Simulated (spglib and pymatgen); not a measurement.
```
Eu2SO6
1.0
    6.94343    -2.09191     0.00000
    6.94343     2.09191     0.00000
   -2.43647     0.00000     7.75137
Eu S O
4 2 12
Direct
  0.65445   0.67897   0.08278
  0.34555   0.32103   0.91722
  0.32103   0.34555   0.41722
  0.67897   0.65445   0.58278
  0.05184   0.94816   0.25000
  0.94816   0.05184   0.75000
  0.22539   0.26637   0.12282
  0.77461   0.73363   0.87718
  0.73363   0.77461   0.37718
  0.26637   0.22539   0.62282
  0.25985   0.73805   0.10231
  0.74015   0.26195   0.89769
  0.26195   0.74015   0.39769
  0.73805   0.25985   0.60231
  0.94620   0.23694   0.29509
  0.05380   0.76306   0.70491
  0.76306   0.05380   0.20491
  0.23694   0.94620   0.79509
```

Question: Compute the reciprocal basis b1, b2, b3 (a_i·b_j = 2π δ_ij).

Answer: rows in 1/Å:
```
 0.4525  -1.5018   0.1422
 0.4525   1.5018   0.1422
 0.0000   0.0000   0.8106
```

Zone volume 1.102 Å⁻³.

Question: How many irreducible k-points remain of a Γ-centred 11×11×6 mesh, with time reversal?

Answer: 204 of 726.

Coordinates from mp-542297 of the Materials Project (computed, not measured). By spglib and pymatgen, symprec 0.01 Å.
